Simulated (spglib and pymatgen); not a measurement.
**Sr2B5H2O11 in C2**

```cif
data_H4B10O22Sr4
_chemical_formula_sum 'Sr4 B10 H4 O22'
_space_group_name_H-M_alt 'C2'
_space_group_IT_number 5
_space_group_name_Hall 'C 2y'
_cell_length_a 10.27661
_cell_length_b 8.15808
_cell_length_c 6.40882
_cell_angle_alpha 90.000
_cell_angle_beta 127.446
_cell_angle_gamma 90.000
loop_
_atom_site_label
_atom_site_type_symbol
_atom_site_symmetry_multiplicity
_atom_site_Wyckoff_symbol
_atom_site_fract_x
_atom_site_fract_y
_atom_site_fract_z
_atom_site_occupancy
Sr1 Sr 4 c 0.29230 0.46120 0.08090 1
B1 B 4 c 0.07470 0.17430 0.25570 1
B2 B 2 b 0.50000 0.84080 0.50000 1
B3 B 4 c 0.23220 0.42620 0.49280 1
H1 H 4 c 0.03030 0.67220 0.28030 1
O1 O 4 c 0.14280 0.44940 0.58410 1
O2 O 4 c 0.14680 0.03320 0.45170 1
O3 O 4 c 0.05190 0.24810 0.73490 1
O4 O 2 a 0.00000 0.09890 0.00000 1
O5 O 4 c 0.20310 0.29740 0.32840 1
O6 O 4 c 0.42980 0.18850 0.10170 1
```

Problem. Do the factor-group analysis of the Γ-point phonons.

Solution. Point group 2, 20 atoms in the primitive cell, 60 modes. Γ = 29A + 31B. Acoustic: A + 2B. IR active: 28A + 29B. Raman active: 28A + 29B. Silent: none. (Labels as in phonopy's character tables, standard setting.)

The structure is the DFT-relaxed one (GGA, GGA+U or r2SCAN) of Materials Project entry mp-699248. Worked out with spglib and pymatgen to 0.01 Å.
